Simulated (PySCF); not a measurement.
One ligand Y is varied and pulled off as a radical: Ti(OCH3)3–Y. Isolated molecules, 0 K electronic values unless said otherwise. One relaxed conformer stands for each flexible species; it need not be the lowest. Multiplicities are imposed; where one is given, others were not computed. Strings in code marks are SMILES.

The HOMO–LUMO gap from two functionals at the same geometries (TPSS-D3(BJ)/def2-SVP), both in PySCF: PBE-D3(BJ)/def2-TZVP and TPSSh-D3(BJ)/def2-TZVP. 

```json
[
 {"species": "Y = Cl ([Ti(OCH3)3(Cl)])", "TPSSh-D3(BJ)/def2-TZVP (eV)": "5.44"},
 {"species": "Y = F ([Ti(OCH3)3(F)])", "TPSSh-D3(BJ)/def2-TZVP (eV)": "5.72"},
 {"species": "Y = SH ([Ti(OCH3)3(SH)])", "TPSSh-D3(BJ)/def2-TZVP (eV)": "4.25"}
]
```

Question: What does PBE-D3(BJ)/def2-TZVP give for each?

Answer: 
- Y = Cl ([Ti(OCH3)3(Cl)]): 4.37
- Y = F ([Ti(OCH3)3(F)]): 4.60
- Y = SH ([Ti(OCH3)3(SH)]): 3.28
Over these rows, drawn at random from the members with no instability flagged (it was tested for open shells, ions and some series alone), PBE minus TPSSh-D3(BJ): mean -1.05 eV, from -1.11 eV to -0.97 eV.
